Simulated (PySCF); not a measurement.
Gas-phase reaction: NaOH = Na + O + H

Energies from PySCF, thermal terms from the rigid-rotor harmonic-oscillator model, ideal gas at 1 bar. The comparison is the NASA 1993 polynomial table, which mixes measured and estimated data. After a fit of one offset per element over all species, the range-separated, M06-2X, PBE0/def2-QZVP and CCSD(T)/def2-TZVPP enthalpies, where run, lie to one side of the table for NaOH (+16 kJ/mol): a fault of the table's entry, another state or a shared error of the levels is possible; this was not checked at source. † marks an energy on the PBE0/def2-TZVP geometry and frequencies. CCSD(T) freezes the core. Open shells (unrestricted): Na (multiplicity 2), O (multiplicity 3), H (multiplicity 2); the rest are closed-shell singlets. Spin-orbit splitting is ignored; it lowers the true energy and changes the entropy of O. For Na the outer core is correlated in a valence basis, which is rough. For this reaction the table lies outside the span of B3LYP, CCSD(T), M06-2X, MP2, PBE0, r2SCAN, ωB97M-V, ωB97X-V in their largest bases here; which side is off was not settled. CCSD(T) isn't extrapolated to the basis-set limit. The table's entry may be an old estimate for NaOH (not checked at source).

CCSD(T)/def2-SVP† gives ΔH°(298 K) = 660.8 kJ.

Problem. What does ωB97M-V/def2-TZVP† give, and where does the table lie?

Solution. ωB97M-V/def2-TZVP†: 743.4 kJ. Table: 772.2 kJ.
